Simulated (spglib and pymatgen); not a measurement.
An unreduced description of a crystal follows.

```cif
data_B4Ba2Hf2O12
_chemical_formula_sum 'B4 Ba2 Hf2 O12'
_space_group_name_H-M_alt 'P 1'
_space_group_IT_number 1
_cell_length_a 11.85158
_cell_length_b 34.39899
_cell_length_c 23.12769
_cell_angle_alpha 7.446
_cell_angle_beta 12.651
_cell_angle_gamma 14.649
loop_
_space_group_symop_operation_xyz
  'x, y, z'
loop_
_atom_site_label
_atom_site_type_symbol
_atom_site_fract_x
_atom_site_fract_y
_atom_site_fract_z
_atom_site_occupancy
B1 B 0.31714 0.37779 0.36530 1
B2 B 0.31714 0.61433 0.36530 1
B3 B 0.31714 0.87779 0.36530 1
B4 B 0.31714 0.11433 0.36530 1
Ba1 Ba 0.31714 0.99750 0.36530 1
Ba2 Ba 0.31714 0.49750 0.36530 1
Hf1 Hf 0.31714 0.74646 0.36530 1
Hf2 Hf 0.31714 0.24646 0.36530 1
O1 O 0.81819 0.47880 0.96169 1
O2 O 0.19230 0.91380 0.97973 1
O3 O 0.80673 0.02823 0.75087 1
O4 O 0.44198 0.41380 0.85489 1
O5 O 0.70271 0.90339 0.49014 1
O6 O 0.21970 0.07519 0.86635 1
O7 O 0.82755 0.52823 0.24046 1
O8 O 0.93157 0.40339 0.87571 1
O9 O 0.41458 0.57519 0.76891 1
O10 O 0.81609 0.97880 0.46274 1
O11 O 0.72075 0.07624 0.86425 1
O12 O 0.91353 0.57624 0.26786 1
```

Question: Find the space group, the conventional cell and the occupied Wyckoff positions.

Answer: Trigonal, point group 3m, Pearson symbol hR20; the primitive cell holds 20 atoms. Sites, in one of the equivalent choices of origin:

Space group R3c, hexagonal axes (No. 161); a = b = 5.1913 Å, c = 34.3990 Å, α = β = 90.00°, γ = 120.00°

| atom | site | symmetry | x | y | z |
|---|---|---|---|---|---|
| Ba | 6a | 3. | 0.0000 | 0.0000 | 0.4999 |
| Hf | 6a | 3. | 0.0000 | 0.0000 | 0.2509 |
| B | 6a | 3. | 0.0000 | 0.0000 | 0.3831 |
| B | 6a | 3. | 0.0000 | 0.0000 | 0.1196 |
| O | 18b | 1 | 0.0347 | 0.5798 | 0.0489 |
| O | 18b | 1 | 0.3016 | 0.1021 | 0.1207 |

Coordinates from mp-1105495 of the Materials Project (computed, not measured). By spglib and pymatgen, symprec 0.01 Å.
